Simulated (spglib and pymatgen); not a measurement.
# VPO₄ structure problem

Space group Cmcm (No. 63); a = 5.222 Å, b = 7.791 Å, c = 6.339 Å, α = 90.00°, β = 90.00°, γ = 90.00°

```json
[
 {"atom": "V", "site": "4b", "symmetry": "2/m..", "x": "0.0000", "y": "0.5000", "z": "0.0000"},
 {"atom": "P", "site": "4c", "symmetry": "m2m", "x": "0.0000", "y": "0.1491", "z": "0.7500"},
 {"atom": "O", "site": "8g", "symmetry": "..m", "x": "0.2557", "y": "0.4660", "z": "0.2500"},
 {"atom": "O", "site": "8f", "symmetry": "m..", "x": "0.0000", "y": "0.7444", "z": "0.0498"}
]
```

Question: Compute the powder pattern for Cu Kα radiation (λ = 1.54184 Å).

Answer: Simulated powder pattern, Cu Kα, λ = 1.54184 Å (kinematic, ideal powder, no thermal factors, no anomalous dispersion; the 30 strongest lines at most, above 1 %, up to 2θ = 90°):

```csv
2θ (°),d (Å),I/Imax (%),hkl
20.48,4.338,42,(110)
22.83,3.895,23,(020)
24.87,3.580,69,(111)
26.86,3.319,40,(021)
34.35,2.611,35,(200)
35.06,2.559,100,(112)
38.72,2.325,42,(130)
44.98,2.015,28,(202)
46.63,1.948,12,(040)
49.04,1.857,6.8,(023)
51.02,1.790,25,(222)
53.98,1.699,3.4,(310)
55.36,1.659,15,(042)
56.05,1.641,5.1,(311)
58.21,1.585,14,(004)
59.07,1.564,4.4,(133)
61.14,1.516,4.9,(241)
61.98,1.497,15,(312)
62.17,1.493,5.0,(150)
62.38,1.489,3.1,(114)
63.36,1.468,5.0,(024)
64.44,1.446,9.1,(330)
66.80,1.401,34,(242)
69.37,1.355,4.6,(204)
69.60,1.351,6.4,(152)
72.12,1.310,12,(134)
72.39,1.305,9.0,(400)
75.75,1.256,2.9,(243)
78.42,1.219,4.3,(153)
78.61,1.217,4.2,(115)
```

The structure is the DFT-relaxed one (GGA, GGA+U or r2SCAN) of Materials Project entry mp-18835. Analysis: spglib and pymatgen, 0.01 Å.
